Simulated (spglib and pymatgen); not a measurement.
# Sr2BIN2 in P2₁/m

Space group P2₁/m (No. 11); a = 10.421 Å, b = 4.239 Å, c = 13.412 Å, α = 90.00°, β = 91.42°, γ = 90.00°

```json
[
 {"atom": "Sr", "site": "2e", "symmetry": "m", "x": "0.1955", "y": "0.7500", "z": "0.3834"},
 {"atom": "Sr", "site": "2e", "symmetry": "m", "x": "0.3516", "y": "0.2500", "z": "0.6294"},
 {"atom": "Sr", "site": "2e", "symmetry": "m", "x": "0.3956", "y": "0.2500", "z": "0.1747"},
 {"atom": "Sr", "site": "2e", "symmetry": "m", "x": "0.9244", "y": "0.2500", "z": "0.0956"},
 {"atom": "B", "site": "2e", "symmetry": "m", "x": "0.1610", "y": "0.7500", "z": "0.1473"},
 {"atom": "B", "site": "2e", "symmetry": "m", "x": "0.4167", "y": "0.2500", "z": "0.3955"},
 {"atom": "I", "site": "2e", "symmetry": "m", "x": "0.6526", "y": "0.7500", "z": "0.0962"},
 {"atom": "I", "site": "2e", "symmetry": "m", "x": "0.0789", "y": "0.7500", "z": "0.6420"},
 {"atom": "N", "site": "2e", "symmetry": "m", "x": "0.5224", "y": "0.2500", "z": "0.3397"},
 {"atom": "N", "site": "2e", "symmetry": "m", "x": "0.3053", "y": "0.2500", "z": "0.4448"},
 {"atom": "N", "site": "2e", "symmetry": "m", "x": "0.2690", "y": "0.7500", "z": "0.2052"},
 {"atom": "N", "site": "2e", "symmetry": "m", "x": "0.0528", "y": "0.7500", "z": "0.0905"}
]
```

Question: Decompose the zone-centre vibrations into irreducible representations and say which are IR or Raman active.

Answer: Point group 2/m, 24 atoms in the primitive cell, 72 modes. Γ = 24Ag + 12Bg + 12Au + 24Bu. Acoustic: Au + 2Bu. IR active: 11Au + 22Bu. Raman active: 24Ag + 12Bg. Silent: none. (Labels as in phonopy's character tables, standard setting.)

Coordinates from mp-569810 of the Materials Project (computed, not measured). (spglib and pymatgen; tolerance 0.01 Å.)
